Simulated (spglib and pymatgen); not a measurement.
## Lu₅Ir₃ in P6₃/mcm

```cif
data_Ir6Lu10
_chemical_formula_sum 'Lu10 Ir6'
_space_group_name_H-M_alt 'P63/mcm'
_space_group_IT_number 193
_space_group_name_Hall '-P 6c 2'
_cell_length_a 8.16581
_cell_length_b 8.16581
_cell_length_c 6.08255
_cell_angle_alpha 90.000
_cell_angle_beta 90.000
_cell_angle_gamma 120.000
loop_
_atom_site_label
_atom_site_type_symbol
_atom_site_symmetry_multiplicity
_atom_site_Wyckoff_symbol
_atom_site_fract_x
_atom_site_fract_y
_atom_site_fract_z
_atom_site_occupancy
Lu1 Lu 4 d 0.33333 0.66667 0.00000 1
Lu2 Lu 6 g 0.25827 0.25827 0.25000 1
Ir1 Ir 6 g 0.60918 0.60918 0.25000 1
```

**Question.** Decompose the zone-centre vibrations into irreducible representations and say which are IR or Raman active.

**Answer.** Point group 6/mmm, 16 atoms in the primitive cell, 48 modes. Γ = 2A1g + 3A2g + B1g + 2B2g + 3E1g + 5E2g + 3A2u + 3B1u + 2B2u + 5E1u + 3E2u. Acoustic: A2u + E1u. IR active: 2A2u + 4E1u. Raman active: 2A1g + 3E1g + 5E2g. Silent: 3A2g + B1g + 2B2g + 3B1u + 2B2u + 3E2u. (Labels as in phonopy's character tables, standard setting.)

Coordinates from mp-1105600 of the Materials Project (computed, not measured). Analysis: spglib and pymatgen, 0.01 Å.
